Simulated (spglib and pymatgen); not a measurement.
```cif
data_YZn
_chemical_formula_sum 'Y1 Zn1'
_space_group_name_H-M_alt 'Pm-3m'
_space_group_IT_number 221
_space_group_name_Hall '-P 4 2 3'
_cell_length_a 3.56237
_cell_length_b 3.56237
_cell_length_c 3.56237
_cell_angle_alpha 90.000
_cell_angle_beta 90.000
_cell_angle_gamma 90.000
loop_
_atom_site_label
_atom_site_type_symbol
_atom_site_symmetry_multiplicity
_atom_site_Wyckoff_symbol
_atom_site_fract_x
_atom_site_fract_y
_atom_site_fract_z
_atom_site_occupancy
Y1 Y 1 a 0.00000 0.00000 0.00000 1
Zn1 Zn 1 b 0.50000 0.50000 0.50000 1
```

**Question.** Compute the powder pattern for Cu Kα radiation (λ = 1.54184 Å).

**Answer.** Simulated powder pattern, Cu Kα, λ = 1.54184 Å (kinematic, ideal powder, no thermal factors, no anomalous dispersion; the 30 strongest lines at most, above 1 %, up to 2θ = 90°):

```tsv
2θ (°)	d (Å)	I/Imax (%)	hkl
25.00	3.562	1.7	(100)
35.64	2.519	100	(110)
51.29	1.781	17	(200)
64.02	1.454	35	(211)
75.48	1.259	11	(220)
86.37	1.127	15	(310)
```

Coordinates from mp-2516 of the Materials Project (computed, not measured). By spglib and pymatgen, symprec 0.01 Å.
